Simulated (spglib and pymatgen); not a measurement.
Space group Fd-3m, origin choice 1 (No. 227); a = b = c = 11.5575 Å, α = β = γ = 90.00°

| atom | site | symmetry | x | y | z |
|---|---|---|---|---|---|
| Y | 16c | .-3m | 0.1250 | 0.1250 | 0.1250 |
| Zn | 8b | -43m | 0.5000 | 0.5000 | 0.5000 |
| Se | 32e | .3m | 0.3732 | 0.3732 | 0.3732 |

Q: Which reflections appear in the electron diffraction pattern down [110]?

A: one of each Friedel pair, out to 0.45 1/Å (kinematic intensities, thin crystal, no double diffraction; above 0.5 % of the strongest):

| hkl | g (1/Å) | d (Å) | I (%) |
|---|---|---|---|
| 1 -1 1 | 0.150 | 6.673 | 6.4 |
| 1 -1 -1 | 0.150 | 6.673 | 6.4 |
| 2 -2 0 | 0.245 | 4.086 | 3.0 |
| 1 -1 3 | 0.287 | 3.485 | 13 |
| 1 -1 -3 | 0.287 | 3.485 | 13 |
| 2 -2 2 | 0.300 | 3.336 | 8.1 |
| 2 -2 -2 | 0.300 | 3.336 | 8.1 |
| 004 | 0.346 | 2.889 | 100 |
| 3 -3 1 | 0.377 | 2.651 | 0.7 |
| 3 -3 -1 | 0.377 | 2.651 | 0.7 |
| 2 -2 4 | 0.424 | 2.359 | 1.5 |
| 2 -2 -4 | 0.424 | 2.359 | 1.5 |
| 3 -3 3 | 0.450 | 2.224 | 5.0 |
| 3 -3 -3 | 0.450 | 2.224 | 5.0 |
| 1 -1 5 | 0.450 | 2.224 | 7.6 |
| 1 -1 -5 | 0.450 | 2.224 | 7.6 |

Coordinates from mp-1001021 of the Materials Project (computed, not measured). Worked out with spglib and pymatgen to 0.01 Å.
